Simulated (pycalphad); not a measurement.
Source of the numbers: pycalphad with the COST 507 light-alloy database (1999); pressure 1 atm. These are 1990s assessments: newer ones move some temperatures and phases. Kinetics are ignored, which matters at the lower temperatures.

Molar enthalpy of Y-2.541Cu (wt.%) in equilibrium (SER reference):

| T (°C) | H (kJ/mol) | phases |
|---|---|---|
| 1677 | 68.64 | LIQUID |
| 1602 | 65.44 | LIQUID |
| 1527 | 62.24 | LIQUID |
| 1452 | 55.87 | LIQUID + HCP_A3 |
| 1377 | 44.78 | HCP_A3 + LIQUID |
| 1302 | 40.40 | HCP_A3 + LIQUID |
| 1227 | 37.16 | HCP_A3 + LIQUID |
| 1152 | 34.24 | HCP_A3 + LIQUID |
| 1077 | 31.48 | HCP_A3 + LIQUID |
| 1002 | 28.81 | HCP_A3 + LIQUID |
| 927 | 26.22 | HCP_A3 + LIQUID |
| 852 | 23.69 | HCP_A3 + LIQUID |
| 777 | 20.27 | HCP_A3 + CUY |
| 702 | 17.91 | HCP_A3 + CUY |
| 627 | 15.58 | HCP_A3 + CUY |
| 552 | 13.30 | HCP_A3 + CUY |
| 477 | 11.06 | HCP_A3 + CUY |
| 402 | 8.87 | HCP_A3 + CUY |
| 327 | 6.71 | HCP_A3 + CUY |
| 252 | 4.59 | HCP_A3 + CUY |

Cooling from 1527 °C to 777 °C, across the freezing range, releases 42.0 kJ/mol, or 477 J/g. The slope is 43 J/(mol K) in the liquid and 32 J/(mol K) just below the solidus, where it includes any heat of precipitation. Liquidus 1462 °C, solidus 797 °C. Changes were sought between steps of 75 K, so a narrower field can be missed.

Database names, with the compositions (at.%) that they take in these runs: CUY: Y 50 Cu 50. HCP_A3 is hcp.
